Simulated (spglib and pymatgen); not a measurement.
Consider the following.

```yaml
crystal:
  lattice:
    - [3.76372, -6.40234, 0.00000]
    - [3.76372, 6.40234, 0.00000]
    - [-0.94346, 0.00000, 7.19408]
  atoms:
    - { symbol: Na, position: [0.32726, 0.66652, 0.00527] }
    - { symbol: Na, position: [0.66652, 0.32726, 0.50527] }
    - { symbol: Nb, position: [0.01877, 0.99131, 0.25813] }
    - { symbol: Nb, position: [0.99131, 0.01877, 0.75813] }
    - { symbol: S, position: [0.23886, 0.96080, 0.52254] }
    - { symbol: S, position: [0.96080, 0.23886, 0.02254] }
    - { symbol: S, position: [0.36298, 0.30344, 0.20502] }
    - { symbol: S, position: [0.30344, 0.36298, 0.70502] }
    - { symbol: S, position: [0.26738, 0.04856, 0.01656] }
    - { symbol: S, position: [0.04856, 0.26738, 0.51656] }
    - { symbol: S, position: [0.09178, 0.70210, 0.33269] }
    - { symbol: S, position: [0.70210, 0.09178, 0.83269] }
    - { symbol: S, position: [0.66566, 0.94654, 0.28884] }
    - { symbol: S, position: [0.94654, 0.66566, 0.78884] }
    - { symbol: S, position: [0.72553, 0.77997, 0.47358] }
    - { symbol: S, position: [0.77997, 0.72553, 0.97358] }
```

Problem. Find the space group, the conventional cell and the occupied Wyckoff positions.

Solution. Monoclinic, point group m, Pearson symbol mS32; the primitive cell holds 16 atoms. Sites, in one of the equivalent choices of origin:

Space group Cc (No. 9); a = 7.5274 Å, b = 12.8047 Å, c = 7.2557 Å, α = γ = 90.00°, β = 97.47°

| atom | site | symmetry | x | y | z |
|---|---|---|---|---|---|
| Na | 4a | 1 | 0.4969 | 0.1696 | 0.0053 |
| Nb | 4a | 1 | 0.0050 | 0.0137 | 0.7581 |
| S | 4a | 1 | 0.0998 | 0.1390 | 0.0225 |
| S | 4a | 1 | 0.3332 | 0.0298 | 0.7050 |
| S | 4a | 1 | 0.1580 | 0.1094 | 0.5166 |
| S | 4a | 1 | 0.3969 | 0.3052 | 0.3327 |
| S | 4a | 1 | 0.3061 | 0.6404 | 0.2888 |
| S | 4a | 1 | 0.2527 | 0.5272 | 0.4736 |

The structure is the DFT-relaxed one (GGA, GGA+U or r2SCAN) of Materials Project entry mp-1210002. Worked out with spglib and pymatgen to 0.01 Å.
